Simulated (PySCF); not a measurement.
Gas-phase reaction: BH2F + F2O ⇌ BF3.H2O

Energies from PySCF, thermal terms from the rigid-rotor harmonic-oscillator model, ideal gas at 1 bar. † marks an energy on the PBE0/def2-TZVP geometry and frequencies; other levels use their own. 6-31G* has spherical d functions here. All species are closed-shell singlets. B3LYP is the form with VWN-RPA correlation. Adducts (BF3.H2O) have no counterpoise correction, and HF, PBE, BLYP, B3LYP and PBE0 lack dispersion. BH2F, BF3.H2O: computed as isolated molecules; such fragments, hydroxides, amides, oligomers or adducts are transient or little studied in the gas. The harmonic model lacks anharmonicity and excited electronic states, which grow with temperature; levels with a mode under 35 cm⁻¹ are left out. Internal rotation in BF3.H2O is treated as a harmonic vibration of one conformer, which makes the entropy rough.

ΔH° and ΔS° at 298 K: B3LYP/6-31G* -1042 kJ, -151 J/K; B3LYP/def2-TZVP† -1069 kJ, -148 J/K; BLYP/def2-TZVP† -1007 kJ, -148 J/K.

Question: With the heat capacities included, give log10 K (1 bar) at 600, 800, 1200, 1600, 2500 K from B3LYP/6-31G*, B3LYP/def2-TZVP†, BLYP/def2-TZVP†.

Answer: 
```json
[
 {"T (K)": "600", "B3LYP/6-31G*": "83.0", "B3LYP/def2-TZVP†": "85.5", "BLYP/def2-TZVP†": "80.1"},
 {"T (K)": "800", "B3LYP/6-31G*": "60.4", "B3LYP/def2-TZVP†": "62.3", "BLYP/def2-TZVP†": "58.3"},
 {"T (K)": "1200", "B3LYP/6-31G*": "37.9", "B3LYP/def2-TZVP†": "39.2", "BLYP/def2-TZVP†": "36.6"},
 {"T (K)": "1600", "B3LYP/6-31G*": "26.7", "B3LYP/def2-TZVP†": "27.7", "BLYP/def2-TZVP†": "25.7"},
 {"T (K)": "2500", "B3LYP/6-31G*": "14.7", "B3LYP/def2-TZVP†": "15.4", "BLYP/def2-TZVP†": "14.1"}
]
```
